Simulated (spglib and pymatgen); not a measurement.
Space group P-6m2 (No. 187); a = b = 2.4670 Å, c = 8.0637 Å, α = β = 90.00°, γ = 120.00°

```csv
atom,site,symmetry,x,y,z
Co,1b,-6m2,0.0000,0.0000,0.5000
Co,2i,3m.,0.6667,0.3333,0.2510
Ni,1a,-6m2,0.0000,0.0000,0.0000
```

**Question.** What layers does a cut along (101) meet, and what is the surface unit cell?

**Answer.** Surface mesh 2.467 Å × 8.433 Å, angle 98.4°, area 20.58 Å². The stacking repeats (up to a lateral shift) every 2.065 Å. Layers (atoms within 0.1 Å grouped), per mesh:

```csv
layer,height (Å),atoms,gap to next (Å)
1,0.00,Co,0.17
2,0.17,Ni,0.86
3,1.03,Co,0.17
4,1.20,Co,0.86
```

Structure: Materials Project mp-1226559, relaxed with DFT. Worked out with spglib and pymatgen to 0.01 Å.
